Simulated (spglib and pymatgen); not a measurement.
**RbLa(WO₄)₂ in C2/m**

Space group C2/m (No. 12); a = 10.5626 Å, b = 10.9942 Å, c = 7.7564 Å, α = 90.00°, β = 125.35°, γ = 90.00°

```csv
atom,site,symmetry,x,y,z
Rb,4i,m,0.3140,0.0000,0.4665
La,4g,2,0.0000,0.2987,0.0000
W,4i,m,0.2989,0.5000,0.0683
W,4h,2,0.5000,0.3389,0.5000
O,4i,m,0.0152,0.0000,0.3473
O,8j,1,0.1647,0.1265,0.0509
O,4i,m,0.4184,0.0000,0.0944
O,8j,1,0.2837,0.3733,0.2663
O,8j,1,0.0449,0.2615,0.3559
```

**Question.** Decompose the zone-centre vibrations into irreducible representations and say which are IR or Raman active.

**Answer.** Point group 2/m, 24 atoms in the primitive cell, 72 modes. Γ = 19Ag + 17Bg + 15Au + 21Bu. Acoustic: Au + 2Bu. IR active: 14Au + 19Bu. Raman active: 19Ag + 17Bg. Silent: none. (Labels as in phonopy's character tables, standard setting.)

Coordinates from mp-18605 of the Materials Project (computed, not measured). By spglib and pymatgen, symprec 0.01 Å.
